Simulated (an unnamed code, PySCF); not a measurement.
System: Si₂H₄ (charge -1, doublet). 
Coordinates optimised at B3LYP-D3(BJ)/def2-TZVP (unnamed code):
```xyz
6

Si    -1.0917    -0.4215     0.0591
Si     1.0917     0.4215    -0.0591
H     -1.8042     0.1343    -1.1643
H     -1.7831     0.4021     1.1348
H      1.7831    -0.4021    -1.1348
H      1.8042    -0.1343     1.1643
```
Charge -1, spin multiplicity 2.

Total electronic energies in hartree. Valence correlation only, unless marked. Open shells are spin-unrestricted. Spin-orbit coupling is left out. No relativistic terms. Basis-set limits of correlation are two-point, X^-3; Hartree-Fock from the larger set. [CCSD(T)-MP2]/basis is that difference in the basis named.

```
level                                                                             program  energy (Eh)
-------------------------------------------------------------------------  --------------  -----------
HF/aug-cc-pV(D+d)Z                                                                unnamed   -580.15288
HF/def2-SVPD                                                                      unnamed   -579.95971
HF/cc-pVTZ                                                                        unnamed   -580.16503
HF/def2-QZVPP                                                                     unnamed   -580.17788
revPBE-D3(BJ)/def2-TZVPD                                                  unnamed + dftd3   -581.27292
revPBE-D4/def2-TZVPD                                                      unnamed + dftd4   -581.27999
TPSS-D3(BJ)/def2-TZVPD                                                      PySCF + dftd3   -581.43928
r2SCAN-D4/def2-TZVPD                                                      unnamed + dftd4   -581.32296
B3LYP-D3(BJ)/def2-TZVPD                                                   unnamed + dftd3   -581.43384
PBE0/def2-QZVPP                                                                   unnamed   -581.14858
r2SCANh/def2-TZVPD                                                                unnamed   -581.31769
B2GP-PLYP/def2-TZVPD                                                              unnamed   -581.03317
MP2/aug-cc-pV(T+d)Z                                                               unnamed   -580.43050
MP2/def2-TZVPP                                                                    unnamed   -580.41051
RI-MP2/aug-cc-pV(T+d)Z                                                            unnamed   -580.43039
RI-MP2/cc-pV(T+d)Z                                                                unnamed   -580.41910
RI-MP2/CBS(def2-TZVPPD,def2-QZVPPD)                                               unnamed    -580.4616
SCS-MP2/aug-cc-pV(D+d)Z                                                           unnamed   -580.37899
SCS-MP2/def2-SVPD                                                                 unnamed   -580.18309
CCSD/STO-3G                                                                       unnamed   -573.37386
CCSD(T)/def2-SVPD                                                                 unnamed   -580.23045
RI-MP2/CBS(aug-cc-pV(T+d)Z,aug-cc-pV(Q+d)Z)+[CCSD(T)-MP2]/aug-cc-pV(T+d)Z         unnamed    -580.5208
RI-MP2/CBS(def2-TZVPPD,def2-QZVPPD)+[CCSD(T)-MP2]/def2-TZVPPD                     unnamed    -580.5208
```

Totals of different functionals don't rank their quality; only differences between species are comparable.
